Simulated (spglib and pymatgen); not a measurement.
Space group Pm-3n (No. 223); a = 4.7627 Å, b = 4.7627 Å, c = 4.7627 Å, α = 90.00°, β = 90.00°, γ = 90.00°

| atom | site | symmetry | x | y | z |
|---|---|---|---|---|---|
| V | 6c | -4m.2 | 0.0000 | 0.5000 | 0.2500 |
| Ir | 2a | m-3. | 0.0000 | 0.0000 | 0.0000 |

Problem. Compute the powder pattern for neutron radiation (λ = 1.5401 Å).

Solution. Simulated powder pattern, neutron, λ = 1.5401 Å (kinematic, ideal powder, no thermal factors, coherent scattering alone; the 30 strongest lines at most, above 1 %, up to 2θ = 90°):

```json
[
 {"2θ (°)": "26.44", "I/Imax (%)": "100", "hkl": "(110)"},
 {"2θ (°)": "37.73", "I/Imax (%)": "22", "hkl": "(200)"},
 {"2θ (°)": "46.66", "I/Imax (%)": "61", "hkl": "(211)"},
 {"2θ (°)": "54.43", "I/Imax (%)": "27", "hkl": "(220)"},
 {"2θ (°)": "61.50", "I/Imax (%)": "45", "hkl": "(310)"},
 {"2θ (°)": "68.12", "I/Imax (%)": "15", "hkl": "(222)"},
 {"2θ (°)": "74.45", "I/Imax (%)": "60", "hkl": "(321)"},
 {"2θ (°)": "80.59", "I/Imax (%)": "5.9", "hkl": "(400)"},
 {"2θ (°)": "86.62", "I/Imax (%)": "45", "hkl": "(411)+(330)"}
]
```

Structure: Materials Project mp-2006, relaxed with DFT. By spglib and pymatgen, symprec 0.01 Å.
